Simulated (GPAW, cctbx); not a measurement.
# Bonding in ScIr3 as X-rays see it

Question: by how much does bonding change the X-ray structure factors of ScIr3, how firmly does DFT give the change, and what does a routine refinement make of it?

The structure was built from the Cu3Au structure type, with a starting volume within about 10 % of a database entry's, and then relaxed; it need not be the stable form. All numbers below are calculated.

**1. Find the equilibrium geometry**

The density hangs on the geometry, so cell and atoms are relaxed first, with the symmetry held. The cutoff is set higher than for the density because stress converges slowly with plane waves.

Settings: GPAW 26.7.0, PBE, 570 eV, 5×5×5 k-points, Fermi–Dirac width 0.1 eV, BFGS to 0.03 eV/Å.

```text
cell
1.0
     3.936104021    0.000000000    0.000000000
     0.000000000    3.936104021    0.000000000
     0.000000000    0.000000000    3.936104021
Sc Ir
1 3
Direct
0.000000000 0.000000000 0.000000000
0.000000000 0.500000000 0.500000000
0.500000000 0.000000000 0.500000000
0.500000000 0.500000000 0.000000000
```

```console
$ OMP_NUM_THREADS=1 mpirun -n 4 gpaw python run.py > gpaw.log
```

```text
BFGS:    0      -35.287428        0.066084
BFGS:    1      -35.287591        0.049534
BFGS:    2      -35.288124        0.000309
cell  3.9398 3.9398 3.9398  90.00 90.00 90.00
volume 61.154 A^3, largest force 0.000 eV/A, largest stress 0.00 GPa
```

After 2 steps the volume has changed by +0.3 % and the energy by -0.001 eV; the largest stress left is 0.00 GPa. It took 30 s on 4 cores of Arm Neoverse N1 (shared host), peak memory 0.74 GiB.

Relaxed structure: Pm-3m (no. 221), a = 3.9398 Å, b = 3.9398 Å, c = 3.9398 Å, α = 90.00°, β = 90.00°, γ = 90.00°.

```
atom  mult.  x    y    z
 Ir1      3  0  1/2  1/2
 Sc1      1  0    0    0
```

**2. The all-electron density**

X-rays see the whole electron density, so the PAW density is rebuilt with its core regions. Subtracting spherical free atoms from the same code cancels the cores and leaves the deformation density Δρ, the part due to bonding.

Settings: PBE, 450 eV, 6×6×6 k-points, Fermi–Dirac width 0.1 eV; primitive cell of 4 atoms.

```console
$ OMP_NUM_THREADS=1 mpirun -n 4 gpaw python run.py > gpaw.log
```

```text
|iter:   1|       0s |  -35.529030 | +0.38 |       |
|iter:   2|       1s |  -35.424575 | -1.36 | -1.37 |
|iter:   3|       1s |  -35.123144 | -1.39 | -1.42 |
...
|iter:  10|       6s |  -35.177363c| -6.48 | -5.30c|
|iter:  11|       7s |  -35.177364c| -7.09 | -5.59c|
|iter:  12|       8s |  -35.177364c| -7.64c| -6.15c|
```

```text
grid (40, 40, 40)  electrons 252.000  moved by bonding 0.883 e
deformation density beyond 0.5 A of the nuclei: max 0.265, min -0.204 e/A^3
atom        x       y       z   Voronoi charge  moment
Ir1    0.0000  0.5000  0.5000     -0.030       0.00
Ir2    0.5000  0.0000  0.5000     -0.030       0.00
Ir3    0.5000  0.5000  0.0000     -0.030       0.00
Sc4    0.0000  0.0000  0.0000      0.090       0.00
mean inner potential of superposed free atoms 33.958 V
total magnetic moment 0.000 muB
```

Deformation density in a plane through the shortest contact of the Ir atom at the origin, in 0.01 e/Å³ (clipped at ±99); x from -1.6 to 4.4 Å, y from 2.4 down to -2.4 Å:

```text
  2   2  -5  -6   .  26  -2   0   0  -2  26   .  -6  -5   2   2
  1   1  -1  -4 -12  -2  -2   0   0  -2  -2 -12  -4  -1   1   1
  0   0   1   2   1   0   0  -1  -1   0   0   1   2   1   0   0
  0   0   1   2   1   1   0  -1  -1   0   1   1   2   1   0   0
  1   1  -1  -4 -12  -2  -2   0   0  -2  -2 -12  -4  -1   1   1
  2   2  -4  -5   .  25  -2   0   0  -2  25   .  -5  -4   2   2
  1   1 -11   .   .   . -12   1   1 -12   .   .   . -11   1   1
  0   1  -2  25   .  -5  -4   2   2  -4  -5   .  25  -2   1   0
  0   0  -2  -2 -12  -4  -1   1   1  -1  -4 -12  -2  -2   0   0
 -1  -1   0   1   1   2   1   0   0   1   2   1   1   0  -1  -1
 -1  -1   0   0   1   2   1   0   0   1   2   1   0   0  -1  -1
  0   0  -2  -2 -12  -4  -1   1   1  -1  -4 -12  -2  -2   0   0
  0   1  -3  25   .  -6  -5   2   2  -5  -6   .  25  -3   1   0
```

Atoms in or within 0.15 Å of the plane: Ir (0.0, 0.0), Ir (2.8, 0.0) Å. Dots mark points within about 0.45 Å of a nucleus; large values next to them are atomic features.

Ir gains most (-0.03 e) and Sc loses most (+0.09 e), as electronegativity suggests. Along the shortest contact from the Ir atom at the map's origin, Ir–Ir at 2.79 Å, Δρ is +0.03 e/Å³ at the midpoint: little piles up between the atoms, as is usual in a metallic crystal, which this run finds. At the midpoints of other shortest contacts it is +0.03 (Ir–Sc, 2.79 Å) e/Å³. Point values carry grid noise of about 0.01 e/Å³. The run needed 12 iterations, 18 s.

**3. Structure factors**

The Fourier components of Δρ, added to those of the free atoms, give the static X-ray structure factors; the Mott–Bethe relation turns them into the Fourier components V of the potential that fast electrons feel.

```text
static structure factors of the conventional cell: F in electrons, V (Mott-Bethe) in volts
   h  k  l      d  |F| table  |F| free   |F| DFT   change   |V| free  |V| DFT  change %
   0  1  0  3.9398    53.487    53.473    53.412   -0.060     2.940    3.010      2.4
   0  1  1  2.7859    51.056    51.032    51.117    0.085     2.890    2.841     -1.7
   1  1  1  2.2746   205.550   205.289   205.042   -0.248    18.114   18.210      0.5
   0  2  0  1.9699   196.915   196.665   196.345   -0.320    16.094   16.187      0.6
   0  2  1  1.7619    46.080    46.017    46.063    0.046     2.323    2.312     -0.5
   1  2  1  1.6084    44.861    44.799    44.680   -0.120     2.172    2.195      1.1
   0  2  2  1.3929   172.523   172.403   172.412    0.009    11.575   11.574     -0.0
   1  2  2  1.3133    41.854    41.796    41.735   -0.061     1.836    1.844      0.4
   0  3  0  1.3133    41.854    41.796    41.581   -0.216     1.836    1.864      1.5
   0  3  1  1.2459    40.997    40.940    40.991    0.051     1.752    1.746     -0.3
   1  3  1  1.1879   159.971   159.894   159.938    0.045     9.741    9.737     -0.0
   2  2  2  1.1373   156.442   156.372   156.418    0.046     9.271    9.267     -0.0
   0  3  2  1.0927    38.711    38.658    38.679    0.021     1.552    1.550     -0.1
   1  3  2  1.0530    38.024    37.973    38.059    0.086     1.498    1.491     -0.5
```

The largest X-ray change is -0.32 e on 020, 0.2 % of |F|. For electrons V goes as (Z − F)/g², so a change of F counts against Z − F, which is small at low angle and wherever the atoms' terms cancel: |V| of 010 moves by +2.4 % (2.94 to 3.01 V) against -0.1 % in |F|. The tabulated Hartree–Fock atoms differ from the free DFT atoms by up to 0.26 e, so the choice of reference atom matters too.

**4. How cheap can the run be?**

Cutoff and k-mesh: one is changed at a time, to find what the result needs.

```csv
run,ΔF 020 (e),ΔF 111 (e),ΔF 030 (e),q(Ir) (e),moved (e),time
450 eV 6×6×6,-0.320,-0.248,-0.216,-0.030,0.883,18 s
250 eV 6×6×6,-0.337,-0.272,-0.208,-0.029,0.904,11 s
350 eV 6×6×6,-0.321,-0.249,-0.215,-0.030,0.864,17 s
750 eV 6×6×6,-0.321,-0.248,-0.215,-0.030,0.863,30 s
450 eV 2×2×2,-0.298,-0.252,-0.285,-0.037,0.831,12 s
450 eV 3×3×3,-0.329,-0.241,-0.230,-0.035,0.875,12 s
```

Within 0.01 e of the base on all three: 350 eV 6×6×6 and 750 eV 6×6×6. The largest error, 0.069 e, comes with 450 eV 2×2×2. Times are from shared hosts.

**5. Refining ordinary atoms against data with bonding**

Routine crystallography fits spherical atoms. To see the bias, intensities are simulated from tabulated atoms plus the DFT change ΔF, so that bonding alone can misfit (2102 reflections of the full sphere, merged to the counts below, to 0.5 Å, 1 % proportional noise plus counting noise, assumed isotropic U as listed, Δρ smeared by the mean U) and refined with cctbx over different ranges.

```csv
range,data,R1,GooF,U Ir1 (true 0.0071),U Sc1 (true 0.0114),largest shift (Å),"Δρ max, min (e/Å³)"
all data,78,0.0019,0.94,0.0071,0.0114,0.0000,"0.22, -0.28"
"low resolution, d > 0.84",22,0.0016,0.98,0.0071,0.0113,0.0000,"0.13, -0.20"
"high order, d < 0.75",48,0.0023,0.93,0.0071,0.0114,0.0000,"0.26, -0.20"
"occupancies free, d > 0.7",33,0.0017,0.97,0.0071,0.0115,0.0000,"0.14, -0.21"
```

With all data GooF is 0.94, so at this noise the bonding hardly shows; the top residual peak, near noise level, lies 1.28 Å from Ir and 2.09 Å from Ir. No U is off by more than 3 s.u. at low resolution. Symmetry fixes every coordinate, so the shifts are zero by construction. With Ir1 held at 1 and the scale free, the other occupancies refine to Sc1 1.003(0.005), within three s.u. of full.

**6. Answer**

Bonding moves 0.88 e in the primitive cell of ScIr3 and changes the structure factors of the conventional cell in the table above by at most 0.32 e (020, 0.2 %), and among reflections above 2 % of the strongest by up to 0.5 % (030). The shortest bond, Ir–Ir, has Δρ = +0.03 e/Å³ at its midpoint, with no localised bond charge. Within 0.01 e of the base on all three: 350 eV 6×6×6 and 750 eV 6×6×6. The largest error, 0.069 e, comes with 450 eV 2×2×2. With all data GooF is 0.94, so at this noise the bonding hardly shows. Limits: static density, frozen cores, no spin–orbit coupling.

[Outputs are excerpts: Python notices, other lines and further rows are left out; steps that failed or that the build refused (PBEsol, TPSS) are not shown.]

[Logs are printed without paths, hosts, clocks, repeated set-up lines and the standing remarks that a program may print on its own settings, such as how far it seeks lower states.]
